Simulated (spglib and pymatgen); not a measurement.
Pr(As3Ru)4 structure problem

```xyz
17
Lattice="-4.2708 4.2708 4.2708 4.2708 -4.2708 4.2708 4.2708 4.2708 -4.2708" Properties=species:S:1:pos:R:3 pbc="T T T"
Pr     0.0000     0.0000     0.0000
As     2.9912     4.2708     1.2818
As     1.2796     0.0000     2.9890
As     1.2796     0.0000     5.5527
As     2.9912     4.2708    -1.2818
As     1.2818     2.9912     4.2708
As     2.9890     1.2796     0.0000
As     5.5527     1.2796     0.0000
As    -1.2818     2.9912     4.2708
As     4.2708     1.2818     2.9912
As     0.0000     2.9890     1.2796
As     0.0000     5.5527     1.2796
As     4.2708    -1.2818     2.9912
Ru     2.1354    -2.1354     2.1354
Ru    -2.1354     2.1354     2.1354
Ru     2.1354     2.1354    -2.1354
Ru     2.1354     2.1354     2.1354
```

Determine the space group and list the independent atoms.

Cubic, point group m-3, Pearson symbol cI34; the primitive cell holds 17 atoms. Sites, in one of the equivalent choices of origin:

Space group Im-3 (No. 204); a = b = c = 8.5417 Å, α = β = γ = 90.00°

| atom | site | symmetry | x | y | z |
|---|---|---|---|---|---|
| Pr | 2a | m-3. | 0.0000 | 0.0000 | 0.0000 |
| As | 24g | m.. | 0.0000 | 0.3499 | 0.1498 |
| Ru | 8c | .-3. | 0.2500 | 0.2500 | 0.2500 |

Structure: Materials Project mp-1179919, relaxed with DFT. By spglib and pymatgen, symprec 0.01 Å.
